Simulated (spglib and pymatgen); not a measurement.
Simulated powder pattern, Cu Kα1, λ = 1.54056 Å (kinematic, ideal powder, no thermal factors, no anomalous dispersion; the 14 strongest lines at most, above 1 %, up to 2θ = 90°):

| 2θ (°) | I/Imax (%) |
|---|---|
| 22.96 | 22 |
| 24.53 | 55 |
| 26.16 | 100 |
| 27.21 | 49 |
| 27.71 | 53 |
| 33.85 | 30 |
| 34.75 | 21 |
| 35.08 | 69 |
| 37.34 | 74 |
| 44.19 | 28 |
| 46.91 | 29 |
| 47.44 | 49 |
| 50.37 | 22 |
| 54.50 | 29 |

Question: To which candidate does the pattern belong?
(A) Zr2P3S, P4mm (No. 99), a = b = 3.6046 Å, c = 7.8451 Å, α = β = γ = 90.00°
(B) Dy4MnS7, Cm (No. 8), a = 12.5211 Å, b = 3.7937 Å, c = 11.4478 Å, α = γ = 90.00°, β = 105.02°
(C) Dy2ZrS5, Pnma (No. 62), a = 11.5638 Å, b = 7.7410 Å, c = 7.2520 Å, α = β = γ = 90.00°
(D) Zr2FeS4, Cm (No. 8), a = 13.4578 Å, b = 3.6972 Å, c = 6.3342 Å, α = γ = 90.00°, β = 117.93°

Answer: C, Dy2ZrS5, Pnma (No. 62), a = 11.5638 Å, b = 7.7410 Å, c = 7.2520 Å, α = β = γ = 90.00°

Other candidates: Zr2P3S, DFT-relaxed, Materials Project mp-1215423; Zr2FeS4, DFT-relaxed, Materials Project mp-1215638; Dy4MnS7, DFT-relaxed, Materials Project mp-1225337.

Coordinates from mp-1199023 of the Materials Project (computed, not measured). Worked out with spglib and pymatgen to 0.01 Å.
